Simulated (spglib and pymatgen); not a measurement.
This cell was written in a non-standard basis with a shifted origin.

```yaml
crystal:
  lattice:
    - [0.04207, -2.85879, 13.12370]
    - [1.06840, -3.72032, -13.50439]
    - [5.26532, -6.55195, 11.26953]
  atoms:
    - { symbol: Er, position: [0.07980, 0.88058, 0.18587] }
    - { symbol: Er, position: [0.12280, 0.20244, 0.96473] }
    - { symbol: Er, position: [0.97834, 0.77912, 0.78733] }
    - { symbol: Er, position: [0.02134, 0.10098, 0.56619] }
    - { symbol: F, position: [0.57472, 0.47232, 0.43100] }
    - { symbol: F, position: [0.76988, 0.66748, 0.73584] }
    - { symbol: F, position: [0.52642, 0.50924, 0.32106] }
    - { symbol: F, position: [0.33126, 0.31408, 0.01622] }
    - { symbol: Mo, position: [0.22266, 0.58328, 0.15292] }
    - { symbol: Mo, position: [0.16552, 0.68532, 0.81210] }
    - { symbol: Mo, position: [0.87848, 0.39828, 0.59914] }
    - { symbol: Mo, position: [0.93562, 0.29624, 0.93996] }
    - { symbol: O, position: [0.69952, 0.82893, 0.00025] }
    - { symbol: O, position: [0.58854, 0.78864, 0.48332] }
    - { symbol: O, position: [0.81780, 0.49812, 0.46354] }
    - { symbol: O, position: [0.51038, 0.75778, 0.90455] }
    - { symbol: O, position: [0.40162, 0.15263, 0.75181] }
    - { symbol: O, position: [0.95304, 0.20044, 0.96189] }
    - { symbol: O, position: [0.53158, 0.28259, 0.12185] }
    - { symbol: O, position: [0.28334, 0.48344, 0.28852] }
    - { symbol: O, position: [0.56956, 0.69897, 0.63021] }
    - { symbol: O, position: [0.14810, 0.78112, 0.79017] }
    - { symbol: O, position: [0.64777, 0.08577, 0.94240] }
    - { symbol: O, position: [0.59076, 0.22378, 0.84751] }
    - { symbol: O, position: [0.78493, 0.22293, 0.30524] }
    - { symbol: O, position: [0.45337, 0.89579, 0.80966] }
    - { symbol: O, position: [0.51260, 0.19292, 0.26874] }
    - { symbol: O, position: [0.31621, 0.75863, 0.44682] }
```

Problem. What is the symmetry of this crystal? Give space group, standard cell and sites.

Solution. Monoclinic, point group 2/m, Pearson symbol mP28; the primitive cell holds 28 atoms. Sites, in one of the equivalent choices of origin:

Space group P2₁/c (No. 14); a = 5.2359 Å, b = 12.3690 Å, c = 6.6830 Å, α = γ = 90.00°, β = 113.33°

```csv
atom,site,symmetry,x,y,z
Er,4e,1,0.6394,0.4493,0.3004
Mo,4e,1,0.0796,0.6435,0.1306
O,4e,1,0.3108,0.5650,0.0376
O,4e,1,0.2401,0.3474,0.0949
O,4e,1,0.1928,0.7787,0.2045
O,4e,1,0.0022,0.5686,0.3386
F,4e,1,0.4574,0.0976,0.0365
```

The structure is the DFT-relaxed one (GGA, GGA+U or r2SCAN) of Materials Project entry mp-556766. (spglib and pymatgen; tolerance 0.01 Å.)
